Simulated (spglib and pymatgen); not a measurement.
Simulated powder pattern, Fe Kα, λ = 1.93735 Å (kinematic, ideal powder, no thermal factors, no anomalous dispersion; the 14 strongest lines at most, above 1 %, up to 2θ = 90°):

| 2θ (°) | I/Imax (%) |
|---|---|
| 18.30 | 13 |
| 21.38 | 60 |
| 21.44 | 15 |
| 30.46 | 48 |
| 37.09 | 100 |
| 37.93 | 84 |
| 46.92 | 19 |
| 48.01 | 33 |
| 57.00 | 14 |
| 63.38 | 89 |
| 64.41 | 25 |
| 75.16 | 38 |
| 75.87 | 17 |
| 76.73 | 22 |

Q: Which structure gives this pattern?
(A) Cs2NaCrF6, R-3m, hexagonal axes (No. 166), a = b = 6.3592 Å, c = 30.9764 Å, α = β = 90.00°, γ = 120.00°
(B) Na2MgGaF7, Imma (No. 74), a = 7.2335 Å, b = 10.3508 Å, c = 7.5187 Å, α = β = γ = 90.00°
(C) Na2MgCrF7, Imma (No. 74), a = 7.2704 Å, b = 10.4164 Å, c = 7.5078 Å, α = β = γ = 90.00°

A: C, Na2MgCrF7, Imma (No. 74), a = 7.2704 Å, b = 10.4164 Å, c = 7.5078 Å, α = β = γ = 90.00°

Other candidates: Cs2NaCrF6, DFT-relaxed, Materials Project mp-557047; Na2MgGaF7, DFT-relaxed, Materials Project mp-1210433.

The structure is the DFT-relaxed one (GGA, GGA+U or r2SCAN) of Materials Project entry mp-1210432. (spglib and pymatgen; tolerance 0.01 Å.)
